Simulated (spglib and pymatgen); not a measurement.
Space group I-4 (No. 82); a = b = 5.273 Å, c = 11.390 Å, α = β = γ = 90.00°

```
atom  site  symmetry       x       y       z
----  ----  --------  ------  ------  ------
Na      2c      -4..  0.0000  0.5000  0.2500
Dy      2b      -4..  0.0000  0.0000  0.5000
W       2d      -4..  0.5000  0.0000  0.2500
W       2a      -4..  0.0000  0.0000  0.0000
O       8g         1  0.2543  0.1475  0.3403
O       8g         1  0.1638  0.2473  0.0829
```

**Question.** List the strongest reflections for Cu Kα radiation (λ = 1.54184 Å).

**Answer.** Simulated powder pattern, Cu Kα, λ = 1.54184 Å (kinematic, ideal powder, no thermal factors, no anomalous dispersion; the 30 strongest lines at most, above 1 %, up to 2θ = 90°):

```json
[
 {"2θ (°)": "15.56", "d (Å)": "5.695", "I/Imax (%)": "6.9", "hkl": "(002)"},
 {"2θ (°)": "18.54", "d (Å)": "4.785", "I/Imax (%)": "27", "hkl": "(101)"},
 {"2θ (°)": "23.87", "d (Å)": "3.729", "I/Imax (%)": "4.7", "hkl": "(110)"},
 {"2θ (°)": "28.62", "d (Å)": "3.119", "I/Imax (%)": "100", "hkl": "(112)"},
 {"2θ (°)": "28.98", "d (Å)": "3.081", "I/Imax (%)": "10", "hkl": "(103)"},
 {"2θ (°)": "31.42", "d (Å)": "2.848", "I/Imax (%)": "15", "hkl": "(004)"},
 {"2θ (°)": "34.00", "d (Å)": "2.636", "I/Imax (%)": "22", "hkl": "(200)"},
 {"2θ (°)": "37.59", "d (Å)": "2.393", "I/Imax (%)": "3.0", "hkl": "(202)"},
 {"2θ (°)": "39.01", "d (Å)": "2.309", "I/Imax (%)": "7.7", "hkl": "(121)+(211)"},
 {"2θ (°)": "39.83", "d (Å)": "2.263", "I/Imax (%)": "3.6", "hkl": "(114)"},
 {"2θ (°)": "43.26", "d (Å)": "2.091", "I/Imax (%)": "2.0", "hkl": "(105)"},
 {"2θ (°)": "45.27", "d (Å)": "2.003", "I/Imax (%)": "4.5", "hkl": "(213)+(123)"},
 {"2θ (°)": "46.97", "d (Å)": "1.935", "I/Imax (%)": "31", "hkl": "(204)"},
 {"2θ (°)": "48.85", "d (Å)": "1.864", "I/Imax (%)": "14", "hkl": "(220)"},
 {"2θ (°)": "54.22", "d (Å)": "1.692", "I/Imax (%)": "17", "hkl": "(116)"},
 {"2θ (°)": "56.14", "d (Å)": "1.638", "I/Imax (%)": "3.7", "hkl": "(215)+(125)"},
 {"2θ (°)": "57.60", "d (Å)": "1.600", "I/Imax (%)": "29", "hkl": "(132)+(312)"},
 {"2θ (°)": "59.24", "d (Å)": "1.560", "I/Imax (%)": "12", "hkl": "(224)"},
 {"2θ (°)": "64.21", "d (Å)": "1.451", "I/Imax (%)": "2.2", "hkl": "(231)+(321)"},
 {"2θ (°)": "65.57", "d (Å)": "1.424", "I/Imax (%)": "2.2", "hkl": "(008)"},
 {"2θ (°)": "68.79", "d (Å)": "1.365", "I/Imax (%)": "2.1", "hkl": "(323)+(233)"},
 {"2θ (°)": "70.29", "d (Å)": "1.339", "I/Imax (%)": "1.8", "hkl": "(217)+(127)"},
 {"2θ (°)": "71.58", "d (Å)": "1.318", "I/Imax (%)": "4.0", "hkl": "(400)"},
 {"2θ (°)": "75.96", "d (Å)": "1.253", "I/Imax (%)": "20", "hkl": "(316)+(208)"},
 {"2θ (°)": "77.57", "d (Å)": "1.231", "I/Imax (%)": "1.4", "hkl": "(109)+(325)"},
 {"2θ (°)": "78.82", "d (Å)": "1.214", "I/Imax (%)": "6.0", "hkl": "(332)"},
 {"2θ (°)": "80.25", "d (Å)": "1.196", "I/Imax (%)": "5.5", "hkl": "(404)"},
 {"2θ (°)": "81.66", "d (Å)": "1.179", "I/Imax (%)": "5.7", "hkl": "(240)+(420)"},
 {"2θ (°)": "85.89", "d (Å)": "1.132", "I/Imax (%)": "4.6", "hkl": "(228)"},
 {"2θ (°)": "87.47", "d (Å)": "1.115", "I/Imax (%)": "1.4", "hkl": "(219)+(145)"}
]
```

The structure is the DFT-relaxed one (GGA, GGA+U or r2SCAN) of Materials Project entry mp-1221069. Analysis: spglib and pymatgen, 0.01 Å.
